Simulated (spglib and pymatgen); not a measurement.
CrCdF₆: a form to analyse

CrCdF6: trigonal, a = 5.0855 Å, b = 5.0855 Å, c = 14.1129 Å, α = 90.00°, β = 90.00°, γ = 120.00°.

Give the spacings of the planes (3 -1 -1) and (-1 1 2) and the angle between them.

d(3 -1 -1) = 1.653 Å, d(-1 1 2) = 3.736 Å, angle between normals 134.3°; both lie in the zone [-1 -5 2].

Compute d for (310) and (221) and their interplanar angle.

d(310) = 1.222 Å, d(221) = 1.266 Å, angle between normals 16.9°; both lie in the zone [1 -3 4].

Give the spacings of the planes (032) and (3 0 -2) and the angle between them.

d(032) = 1.437 Å, d(3 0 -2) = 1.437 Å, angle between normals 64.0°; both lie in the zone [-2 2 -3].

The structure is the DFT-relaxed one (GGA, GGA+U or r2SCAN) of Materials Project entry mp-559161. By spglib and pymatgen, symprec 0.01 Å.
